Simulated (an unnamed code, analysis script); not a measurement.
# Collinear and non-collinear states of MnPd, part 2 of 2

Do the moments of MnPd prefer to cant? Several patterns are started on spinors.

unnamed code; PBE, PAW set soft_1.

So far, largest spin moment in the atom's sphere (μB): step 2 (starting state) 3.91; step 4 (start: ferro) 3.89.

## 5. Start: umbrella

Level of this step: unnamed-code DFT on spinors from a typed pattern of moment directions; PBE, PAW set soft_1; PAW set soft_1 (unnamed code).

A symmetric pattern; a run keeps it where it is stationary.

File input.yaml:

```yaml
crystal:
  lattice:
    - [2.877, 2.877, 0.0]
    - [-2.877, 0.0, -3.585]
    - [-2.877, 2.877, 3.585]
  atoms:
    - { symbol: Mn, position: [0.3333333333, 0.6666666667, 0.6666666667], spin: 3.89, spin_axis: [0.894427, 0.0, 0.447214] }
    - { symbol: Mn, position: [0.0, 0.0, 0.0], spin: 3.89, spin_axis: [-0.447214, 0.774597, 0.447214] }
    - { symbol: Mn, position: [0.6666666667, 0.3333333333, 0.3333333333], spin: 3.89, spin_axis: [-0.447214, -0.774597, 0.447214] }
    - { symbol: Pd, position: [0.6666666667, 0.3333333333, 0.8333333333] }
    - { symbol: Pd, position: [0.3333333333, 0.6666666667, 0.1666666667] }
    - { symbol: Pd, position: [0.0, 0.0, 0.5] }
kpoints:
  mp_grid: { grid: [11, 11, 7] }
hamiltonian:
  xc: pbe
  pseudopotentials: { kind: paw, paw: { folder: soft_1 } }
scf:
  occupations: { method: fermi_dirac, width: 0.05 }
  max_iter: 120
  convergence: { dr2_threshold: 1.0e-08 }
  lower_state_search: "off"
basis:
  ecutwfc: 420.0
magnetization:
  noncollinear: true
output:
  write_density: true
  write_potential: true
  elf: true
  volumetric_format: npy
```

On the command line:

```bash
$ dft run input.yaml --threads 2 --pin off --max-ram 5632MiB --backend cpu --events-out ev --progress --plain --runs-dir out
```

Numbers of over 12 decimals in the logs are rounded to 6 here.

The program printed:

```text
[...]
Crystal: 6 atoms, lattice volume = 89.021 Å³
Basis set: ecut = 420 eV, 1743 PW (Γ)
Bands: 120, of which v1, the nominal top of the filled ones, is band 99 counted from 1 (98 counted from 0)
Symmetry: 6 space group operations + 6 with time reversal
[...]
k-points: 462 of 847
[...]
Starting moments: Σ|m| = 11.67 μB on 3 of 6 sites
[...]
k-point 0: bands = [... 95 lower, 16.3295, 17.2489, 17.5799, 17.5800, 18.0896, 18.4801, 18.4802, 18.5378, ... 17 higher]
  k-point 1: bands = [... 95 lower, 16.3797, 16.8510, 17.2780, 17.8989, 18.1108, 18.2318, 18.3571, 18.4060, ... 17 higher]
  k-point 2: bands = [... 95 lower, 16.4620, 16.5089, 17.3820, 17.7544, 17.9908, 18.0148, 18.1624, 18.1960, ... 17 higher]
  k-point 461: bands = [... 95 lower, 16.3866, 16.4041, 17.0575, 17.0752, 17.4688, 17.4882, 17.9585, 18.1257, ... 17 higher]
[key lines of the parts left out:]
SCF converged after 27 iterations
Magnetization: |M| = 0.0001 μB,  M = (+0.0000, +0.0000, -0.0001) μB
Free energy (F): -32616.550162 eV
Fermi energy:    17.365939 eV
```

It took 24 min on 2 threads of Arm Neoverse V2, shared host; peak memory 4.9 GiB; 48 min of CPU time.

It ends coplanar compensated; the largest site carries 3.84 μB.

Spin moment in the atom's sphere by atom:

```csv
atom,x (μB),y (μB),z (μB),size
Mn1,3.84,0.00,0.00,3.84
Mn2,-1.92,3.32,0.00,3.84
Mn3,-1.92,-3.32,0.00,3.84
Pd4,0.02,0.03,0.00,0.04
Pd5,-0.04,0.00,0.00,0.04
Pd6,0.02,-0.03,0.00,0.04
```

## 6. Start: 120 degrees in the xy plane

input.yaml, the sections that differ from step 5:

```yaml
crystal:
  lattice:
    - [2.877, 2.877, 0.0]
    - [-2.877, 0.0, -3.585]
    - [-2.877, 2.877, 3.585]
  atoms:
    - { symbol: Mn, position: [0.3333333333, 0.6666666667, 0.6666666667], spin: 3.89, spin_axis: [1.0, 0.0, 0.0] }
    - { symbol: Mn, position: [0.0, 0.0, 0.0], spin: 3.89, spin_axis: [-0.5, 0.866025, 0.0] }
    - { symbol: Mn, position: [0.6666666667, 0.3333333333, 0.3333333333], spin: 3.89, spin_axis: [-0.5, -0.866025, 0.0] }
    - { symbol: Pd, position: [0.6666666667, 0.3333333333, 0.8333333333] }
    - { symbol: Pd, position: [0.3333333333, 0.6666666667, 0.1666666667] }
    - { symbol: Pd, position: [0.0, 0.0, 0.5] }
# kpoints, hamiltonian, scf, basis, magnetization: as in step 5
# output: removed
```

The program printed:

```text
[...]
Crystal: 6 atoms, lattice volume = 89.021 Å³
Basis set: ecut = 420 eV, 1743 PW (Γ)
Bands: 120, of which v1, the nominal top of the filled ones, is band 99 counted from 1 (98 counted from 0)
Symmetry: 4 space group operations + 4 with time reversal
[...]
k-points: 234 of 847
[...]
Starting moments: Σ|m| = 11.67 μB on 3 of 6 sites
[...]
site 3: m = (+0.0176, +0.0305, +0.0000) μB, |m| = 0.0352 μB  (R = 1.12 Å)
  site 4: m = (-0.0352, +0.0000, +0.0000) μB, |m| = 0.0352 μB  (R = 1.12 Å)
  site 5: m = (+0.0176, -0.0305, +0.0000) μB, |m| = 0.0352 μB  (R = 1.12 Å)
Free energy (F): -32616.550162 eV
[...]
Internal energy: -32616.524075 eV  (E = F + TS)
E sigma→0 (E₀):  -32616.537119 eV
Entropy (-TS):   -0.026086 eV (-4.348 meV/atom)
Fermi energy:    17.365944 eV
[...]
[key lines of the parts left out:]
SCF converged after 24 iterations
Magnetization: |M| = 0.0001 μB,  M = (+0.0001, -0.0000, -0.0000) μB
```

Elapsed: 9.2 min, on 2 threads; peak memory 3.3 GiB; 18 min of CPU time.

It ends coplanar compensated; the largest site carries 3.84 μB.

Spin moment in the atom's sphere by atom:

```csv
atom,x (μB),y (μB),z (μB),size
Mn1,3.84,0.00,0.00,3.84
Mn2,-1.92,3.32,0.00,3.84
Mn3,-1.92,-3.32,0.00,3.84
Pd4,0.02,0.03,0.00,0.04
Pd5,-0.04,0.00,0.00,0.04
Pd6,0.02,-0.03,0.00,0.04
```

## 7. Start: collinear ++-

input.yaml, the sections that differ from step 6:

```yaml
crystal:
  lattice:
    - [2.877, 2.877, 0.0]
    - [-2.877, 0.0, -3.585]
    - [-2.877, 2.877, 3.585]
  atoms:
    - { symbol: Mn, position: [0.3333333333, 0.6666666667, 0.6666666667], spin: 3.89, spin_axis: [0.0, 0.0, 1.0] }
    - { symbol: Mn, position: [0.0, 0.0, 0.0], spin: 3.89, spin_axis: [0.0, 0.0, 1.0] }
    - { symbol: Mn, position: [0.6666666667, 0.3333333333, 0.3333333333], spin: 3.89, spin_axis: [0.0, 0.0, -1.0] }
    - { symbol: Pd, position: [0.6666666667, 0.3333333333, 0.8333333333] }
    - { symbol: Pd, position: [0.3333333333, 0.6666666667, 0.1666666667] }
    - { symbol: Pd, position: [0.0, 0.0, 0.5] }
# kpoints, hamiltonian, scf, basis, magnetization: as in step 6
```

The program printed:

```text
[...]
Crystal: 6 atoms, lattice volume = 89.021 Å³
Basis set: ecut = 420 eV, 1743 PW (Γ)
Bands: 120, of which v1, the nominal top of the filled ones, is band 99 counted from 1 (98 counted from 0)
Symmetry: 4 space group operations + 4 with time reversal
[...]
k-points: 234 of 847
[...]
Starting moments: Σ|m| = 11.67 μB on 3 of 6 sites
[...]
site 3: m = (+0.0000, +0.0000, +0.1669) μB, |m| = 0.1669 μB  (R = 1.12 Å)
  site 4: m = (+0.0000, +0.0000, +0.0913) μB, |m| = 0.0913 μB  (R = 1.12 Å)
  site 5: m = (+0.0000, +0.0000, +0.0913) μB, |m| = 0.0913 μB  (R = 1.12 Å)
Free energy (F): -32616.498628 eV
[...]
Internal energy: -32616.474221 eV  (E = F + TS)
E sigma→0 (E₀):  -32616.486425 eV
Entropy (-TS):   -0.024408 eV (-4.068 meV/atom)
Fermi energy:    17.377456 eV
[...]
[key lines of the parts left out:]
SCF converged after 16 iterations
Magnetization: |M| = 4.2881 μB,  M = (+0.0000, +0.0000, +4.2881) μB
```

It took 6.7 min on 2 threads; peak memory 3.3 GiB.

It ends ferrimagnetic; the largest site carries 3.85 μB.

Spin moment in the atom's sphere by atom:

```csv
atom,x (μB),y (μB),z (μB),size
Mn1,0.00,0.00,3.84,3.84
Mn2,0.00,0.00,3.84,3.84
Mn3,0.00,0.00,-3.85,3.85
Pd4,0.00,0.00,0.17,0.17
Pd5,0.00,0.00,0.09,0.09
Pd6,0.00,0.00,0.09,0.09
```

## 8. Start: random 2

Random directions favour no pattern, so the moments can find one that was not thought of.

input.yaml, the sections that differ from step 7:

```yaml
crystal:
  lattice:
    - [2.877, 2.877, 0.0]
    - [-2.877, 0.0, -3.585]
    - [-2.877, 2.877, 3.585]
  atoms:
    - { symbol: Mn, position: [0.3333333333, 0.6666666667, 0.6666666667], spin: 3.89, spin_axis: [-0.800658, 0.533784, -0.272067] }
    - { symbol: Mn, position: [0.0, 0.0, 0.0], spin: 3.89, spin_axis: [-0.710304, 0.560634, 0.425625] }
    - { symbol: Mn, position: [0.6666666667, 0.3333333333, 0.3333333333], spin: 3.89, spin_axis: [0.461803, 0.39674, 0.793307] }
    - { symbol: Pd, position: [0.6666666667, 0.3333333333, 0.8333333333] }
    - { symbol: Pd, position: [0.3333333333, 0.6666666667, 0.1666666667] }
    - { symbol: Pd, position: [0.0, 0.0, 0.5] }
# kpoints, hamiltonian, scf, basis, magnetization: as in step 7
```

The program printed:

```text
[...]
Crystal: 6 atoms, lattice volume = 89.021 Å³
Basis set: ecut = 420 eV, 1743 PW (Γ)
Bands: 120, of which v1, the nominal top of the filled ones, is band 99 counted from 1 (98 counted from 0)
Symmetry: 2 space group operations
[...]
k-points: 462 of 847
[...]
Starting moments: Σ|m| = 11.67 μB on 3 of 6 sites
[...]
site 3: m = (-0.0326, +0.0089, -0.0099) μB, |m| = 0.0352 μB  (R = 1.12 Å)
  site 4: m = (+0.0092, +0.0016, +0.0340) μB, |m| = 0.0352 μB  (R = 1.12 Å)
  site 5: m = (+0.0234, -0.0106, -0.0241) μB, |m| = 0.0352 μB  (R = 1.12 Å)
Free energy (F): -32616.550162 eV
[...]
Internal energy: -32616.524075 eV  (E = F + TS)
E sigma→0 (E₀):  -32616.537119 eV
Entropy (-TS):   -0.026086 eV (-4.348 meV/atom)
Fermi energy:    17.365934 eV
[...]
[key lines of the parts left out:]
SCF converged after 40 iterations
Magnetization: |M| = 0.0003 μB,  M = (-0.0002, -0.0002, -0.0001) μB
```

Elapsed: 35 min, on 2 threads; peak memory 4.9 GiB.

It ends coplanar compensated; the largest site carries 3.84 μB.

## 9. Start: random 1

input.yaml, the sections that differ from step 8:

```yaml
crystal:
  lattice:
    - [2.877, 2.877, 0.0]
    - [-2.877, 0.0, -3.585]
    - [-2.877, 2.877, 3.585]
  atoms:
    - { symbol: Mn, position: [0.3333333333, 0.6666666667, 0.6666666667], spin: 3.89, spin_axis: [0.227963, -0.965606, 0.125054] }
    - { symbol: Mn, position: [0.0, 0.0, 0.0], spin: 3.89, spin_axis: [-0.173777, -0.758059, 0.628608] }
    - { symbol: Mn, position: [0.6666666667, 0.3333333333, 0.3333333333], spin: 3.89, spin_axis: [0.461401, -0.603349, -0.650445] }
    - { symbol: Pd, position: [0.6666666667, 0.3333333333, 0.8333333333] }
    - { symbol: Pd, position: [0.3333333333, 0.6666666667, 0.1666666667] }
    - { symbol: Pd, position: [0.0, 0.0, 0.5] }
# kpoints, hamiltonian, scf, basis, magnetization: as in step 8
```

The program printed:

```text
[...]
Crystal: 6 atoms, lattice volume = 89.021 Å³
Basis set: ecut = 420 eV, 1743 PW (Γ)
Bands: 120, of which v1, the nominal top of the filled ones, is band 99 counted from 1 (98 counted from 0)
Symmetry: 2 space group operations
[...]
k-points: 462 of 847
[...]
Starting moments: Σ|m| = 11.67 μB on 3 of 6 sites
[...]
site 3: m = (-0.0082, -0.0190, +0.0286) μB, |m| = 0.0352 μB  (R = 1.12 Å)
  site 4: m = (-0.0118, +0.0330, -0.0032) μB, |m| = 0.0352 μB  (R = 1.12 Å)
  site 5: m = (+0.0200, -0.0141, -0.0254) μB, |m| = 0.0352 μB  (R = 1.12 Å)
Free energy (F): -32616.550162 eV
[...]
Internal energy: -32616.524075 eV  (E = F + TS)
E sigma→0 (E₀):  -32616.537119 eV
Entropy (-TS):   -0.026086 eV (-4.348 meV/atom)
Fermi energy:    17.365932 eV
[...]
[key lines of the parts left out:]
SCF converged after 44 iterations
Magnetization: |M| = 0.0002 μB,  M = (+0.0000, -0.0000, +0.0001) μB
```

Run time: 37 min. Hardware: 2 threads; peak memory 4.9 GiB; 75 min of CPU time.

It ends coplanar compensated; the largest site carries 3.84 μB.

## 10. Ranking

The last two columns average e·e over the pairs of the two nearest shells of magnetic atoms: 1 is parallel, −1 opposed.

The states reached:

```csv
start,final state,energy (meV/magnetic atom),net moment (μB/cell),mean moment (μB),least moment (μB),typed angles to the first (deg),final angles to the first (deg),triple product of the first three,"mean cosine, nearest magnetic neighbours",second shell
ferro,ferromagnetic,132,13.04,3.886,3.886,0 0,0 0,0,1,1
umbrella,coplanar compensated,0,1.00e-4,3.836,3.836,102 102,120 120,0,-0.5,-0.5
120 degrees in the xy plane,coplanar compensated,0,1.00e-4,3.836,3.836,120 120,120 120,0,-0.5,-0.5
collinear ++-,ferrimagnetic,17.18,4.288,3.845,3.844,0 180,0 180,0,-0.33,-0.33
random 2,coplanar compensated,0,3.00e-4,3.836,3.836,41 112,120 120,-1.00e-4,-0.5,-0.5
random 1,coplanar compensated,0,2.00e-4,3.836,3.836,40 53,120 120,0,-0.5,-0.5
```

## 11. What came out

```yaml
lowest_state_found: coplanar compensated
mean_cosine_between_nearest_magnetic_neighbours_there: -0.5
net_moment_of_the_lowest_state: 1.0e-4 μB a cell
mean_moment_in_the_lowest_state: 3.84 μB
```

In words: The lowest state found is coplanar compensated, reached from the start «umbrella», 17.2 meV a magnetic atom under the next one (ferrimagnetic). The lowest collinear state among those run (ferrimagnetic) lies 17.2 meV a magnetic atom above a non-collinear one. 4 of the 6 converged starts end within 0.1 meV of the lowest. 3 starts left the typed angles, so their energies belong to the state reached. Without spin–orbit coupling only the angles between moments count. Only the listed patterns were tried. The 6 spinor runs took 2 h of wall time, added up. Energies are free energies at a smearing of 0.05 eV, and with partly filled levels differences shift, at times strongly, as the smearing goes to zero. In doubt: the program's search for lower states was switched off, so a lower magnetic state than those reached may exist.

[Logs and program files are shortened in this print: banners, set-up blocks, solver, clock and traceback lines can be left out without a mark of their own.]

[Logs are printed without paths, hosts, clocks, repeated set-up lines and the standing remarks that a program may print on its own settings, such as how far it seeks lower states.]

[Hosts, paths, dates, database ids (printed as entryN), source tags and the programs' standing remarks are cut or masked in the printed files.]
